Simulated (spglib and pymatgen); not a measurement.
**LaHgPd in P-62m**

Space group P-62m (No. 189); a = b = 7.838 Å, c = 4.035 Å, α = β = 90.00°, γ = 120.00°

| atom | site | symmetry | x | y | z |
|---|---|---|---|---|---|
| La | 3g | m2m | 0.4006 | 0.4006 | 0.5000 |
| Hg | 3f | m2m | 0.0000 | 0.2594 | 0.0000 |
| Pd | 2c | -6.. | 0.3333 | 0.6667 | 0.0000 |
| Pd | 1b | -62m | 0.0000 | 0.0000 | 0.5000 |

Task: Describe the stacking of atomic layers parallel to (100) and the surface mesh of an ideal cut.

Result: Surface mesh 4.035 Å × 7.838 Å, angle 90.0°, area 31.63 Å². The stacking repeats (up to a lateral shift) every 6.788 Å. Layers (atoms within 0.1 Å grouped), per mesh:

```json
[
 {"layer": "1", "height (Å)": "0.00", "atoms": "Pd Hg La", "gap to next (Å)": "1.76"},
 {"layer": "2", "height (Å)": "1.76", "atoms": "Hg", "gap to next (Å)": "0.50"},
 {"layer": "3", "height (Å)": "2.26", "atoms": "Pd", "gap to next (Å)": "0.46"},
 {"layer": "4", "height (Å)": "2.72", "atoms": "La", "gap to next (Å)": "1.35"},
 {"layer": "5", "height (Å)": "4.07", "atoms": "La", "gap to next (Å)": "0.46"},
 {"layer": "6", "height (Å)": "4.53", "atoms": "Pd", "gap to next (Å)": "0.50"},
 {"layer": "7", "height (Å)": "5.03", "atoms": "Hg", "gap to next (Å)": "1.76"}
]
```

Structure: Materials Project mp-1079780, relaxed with DFT. Worked out with spglib and pymatgen to 0.01 Å.
